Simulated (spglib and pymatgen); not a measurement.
Sr$_{2}$GdRuO$_{6}$: monoclinic, a = 5.7837 Å, b = 5.8566 Å, c = 10.0029 Å, α = 90.00°, β = 124.86°, γ = 90.00°.

### Question
Give the spacings of the planes (1 0 -1) and (331) and the angle between them.

### Answer
d(1 0 -1) = 5.783 Å, d(331) = 1.143 Å, angle between normals 53.9°; both lie in the zone [3 -4 3].

### Question
Compute d for (3 -2 2) and (-1 2 3) and their interplanar angle.

### Answer
d(3 -2 2) = 1.153 Å, d(-1 2 3) = 2.200 Å, angle between normals 98.5°; both lie in the zone [-10 -11 4].

### Question
Give the spacings of the planes (011) and (3 -2 2) and the angle between them.

### Answer
d(011) = 4.767 Å, d(3 -2 2) = 1.153 Å, angle between normals 85.1°; both lie in the zone [4 3 -3].

Structure: Materials Project mp-16796, relaxed with DFT. (spglib and pymatgen; tolerance 0.01 Å.)
